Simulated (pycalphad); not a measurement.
Computed with pycalphad from the COST 507 light-alloy database (1999), at 1 atm. The data set is of 1999 and partly superseded. Phase fractions are per mole of atoms. Diffusion is slow at the low end, where real alloys seldom reach equilibrium.

Question: Give the equilibrium state of Fe-2.03Ti (wt.%) at 590 K.

Answer: 
```
T = 590.00 K, P = 101325 Pa, N = 1 mol of atoms
G = -20883 J/mol, H = 6512 J/mol, S = 46.43 J/(mol K)  (SER reference)
chemical potentials (J/mol): Fe -19072, Ti -95780
phase             fraction      x(Fe)      x(Ti)
BCC_A2              0.9333     0.9984     0.0016
LAVES_C14           0.0667     0.6684     0.3316
```

Question: Give the equilibrium state of Fe-2.03Ti (wt.%) at 1750 K.

Answer: 
```
T = 1750.00 K, P = 101325 Pa, N = 1 mol of atoms
G = -105218 J/mol, H = 58244 J/mol, S = 93.41 J/(mol K)  (SER reference)
chemical potentials (J/mol): Fe -102908, Ti -200767
phase             fraction      x(Fe)      x(Ti)
BCC_A2              0.7268     0.9830     0.0170
LIQUID              0.2732     0.9589     0.0411
```

Database names, with the compositions (at.%) that they take in these runs: LAVES_C14: Fe 67-70 Ti 30-33. BCC_A2 is bcc.
